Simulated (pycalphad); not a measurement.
Computed with pycalphad from the COST 507 light-alloy database (1999), at 1 atm. The data set is of 1999 and partly superseded. Not assessed as a whole: an extrapolation from subsystems, which can miss ternary compounds. Phase fractions are per mole of atoms. Kinetics are ignored, which matters at the lower temperatures.

Question: Give the equilibrium state of Al-0.9104Mg-9.103Cu-2.177Zn (wt.%) at 740 K.

Answer: fcc, fraction 0.914, with 1.0 Mg, 3.3 Cu, 2.5 Zn wt.%; ALCU_THETA, fraction 0.086, with no Mg, 53.1 Cu, no Zn wt.%.

Question: Give the equilibrium state of Al-0.9104Mg-9.103Cu-2.177Zn (wt.%) at 380 K.

Answer: fcc, fraction 0.857, with 0.04 Mg, 0.01 Cu, 0.36 Zn wt.%; ALCU_THETA, fraction 0.105, with no Mg, 54.1 Cu, no Zn wt.%; SPHASE, fraction 0.024, with 17.1 Mg, 44.8 Cu, no Zn wt.%; LAVES_C14, fraction 0.013, with 16.0 Mg, 1.7 Cu, 80.8 Zn wt.%.

Database names, with the compositions (at.%) that they take in these runs: ALCU_THETA: Al 67 Cu 32; SPHASE: Al 50 Mg 25 Cu 25; LAVES_C14: Zn 50-63 Mg 33 Al 2-10 Cu 1-6. An entry "none" or "no" means that the model of the phase leaves that element out.
